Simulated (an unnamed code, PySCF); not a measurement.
This unnamed-code input computes a CCSD(T)/cc-pVDZ energy:

Input for the unnamed code:
```yaml
crystal:
  periodic: [false, false, false]
  atoms:
    - {symbol: N, position_ang: [-0.00000000, -0.00000000, -1.84027993]}
    - {symbol: C, position_ang: [-0.00000000, -0.00000000, -0.68801003]}
    - {symbol: C, position_ang: [0.00000000, 0.00000000, 0.68801003]}
    - {symbol: N, position_ang: [0.00000000, 0.00000000, 1.84027993]}
basis:
  gaussian:
    orbitals: cc-pVDZ
magnetization: {spin_polarized: false}
correlation: {method: ccsd_t, electrons: outside_noble_gas}
```

**Question.** Write an input for the same energy in PySCF and say what it gives.

**Answer.** 
```python
from pyscf import gto, scf, mp, cc as ccmod

mol = gto.M(
    atom='''
    N    -0.00000000   -0.00000000   -1.84027993
    C    -0.00000000   -0.00000000   -0.68801003
    C     0.00000000    0.00000000    0.68801003
    N     0.00000000    0.00000000    1.84027993
    ''',
    basis='cc-pvdz',
    charge=0,
    spin=0,
    verbose=4,
)

mf = scf.RHF(mol)
mf.conv_tol = 1e-10
mf.max_cycle = 100
mf.kernel()
mp2 = mp.MP2(mf, frozen=4).run()
cc = ccmod.CCSD(mf, frozen=4)
cc.max_cycle = 100
cc.kernel()
et = cc.ccsd_t()
print(f'E(CCSD(T)) = {cc.e_tot + et:.9f}')
```
It gives -185.18886 Eh, and the unnamed code -185.18885 Eh, a difference of 0.01 mEh.
